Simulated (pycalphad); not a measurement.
Source of the numbers: pycalphad with the COST 507 light-alloy database (1999); pressure 1 atm. The data set is of 1999 and partly superseded. Phase fractions are per mole of atoms. Diffusion is slow at the low end, where real alloys seldom reach equilibrium.

Question: Give the equilibrium state of Zr-17.1Sn (at.%) at 252 °C.

Answer: 
```
T = 525.00 K, P = 101325 Pa, N = 1 mol of atoms
G = -65025 J/mol, H = -33891 J/mol, S = 59.30 J/(mol K)  (SER reference)
chemical potentials (J/mol): Zr -22453, Sn -271415
phase             fraction      x(Zr)      x(Sn)
SNZR4               0.8550     0.8000     0.2000
HCP_A3              0.1450     1.0000   2.66e-05
```

Question: Give the equilibrium state of Zr-17.1Sn (at.%) at 1227 °C.

Answer: SNZR4, fraction 0.753, with 20.0 Sn at.%; BCC_A2, fraction 0.247, with 8.2 Sn at.%.

Database names, with the compositions (at.%) that they take in these runs: SNZR4: Zr 80 Sn 20. BCC_A2 is bcc; HCP_A3 is hcp.
